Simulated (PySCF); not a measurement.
Gas-phase reaction: SiH2(NH2)2 + Si → 2 SiN + 3 H2

Computed with PySCF and rigid-rotor harmonic-oscillator thermochemistry at 1 bar. † marks an energy on the PBE0/def2-TZVP geometry and frequencies. Open shells (unrestricted): Si (multiplicity 3), SiN (multiplicity 2); the rest are closed-shell singlets. Spin-orbit splitting is ignored; it lowers the true energy and changes the entropy of Si. B3LYP is the form with VWN-RPA correlation. SiH2(NH2)2: computed as isolated molecules; such fragments, hydroxides, amides, oligomers or adducts are transient or little studied in the gas.

B3LYP/def2-TZVP† gives ΔH°(298 K) = 632 kJ.

Question: What do M06-2X/def2-TZVP†, BLYP/def2-TZVP†, PBE0/def2-SVP† give?

Answer: M06-2X/def2-TZVP†: 682 kJ; BLYP/def2-TZVP†: 538 kJ; PBE0/def2-SVP†: 739 kJ. For scale, ΔH°(298 K) is 632 kJ at this level, 686 kJ at ωB97M-V/def2-TZVP†, and runs from 488 to 740 kJ over the 13 levels computed.
